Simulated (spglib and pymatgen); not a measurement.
# YbInCu4 in F-43m

Space group F-43m (No. 216); a = b = c = 7.1750 Å, α = β = γ = 90.00°

| atom | site | symmetry | x | y | z |
|---|---|---|---|---|---|
| Yb | 4c | -43m | 0.2500 | 0.2500 | 0.2500 |
| In | 4a | -43m | 0.0000 | 0.0000 | 0.0000 |
| Cu | 16e | .3m | 0.6253 | 0.6253 | 0.6253 |

Problem. How many optical modes are there at Γ, of which symmetry, and which show in IR and Raman spectra?

Solution. Point group -43m, 6 atoms in the primitive cell, 18 modes. Γ = A1 + E + T1 + 4T2. Acoustic: T2. IR active: 3T2. Raman active: A1 + E + 3T2. Silent: T1. (Labels as in phonopy's character tables, standard setting.)

The structure is the DFT-relaxed one (GGA, GGA+U or r2SCAN) of Materials Project entry mp-569661. Worked out with spglib and pymatgen to 0.01 Å.
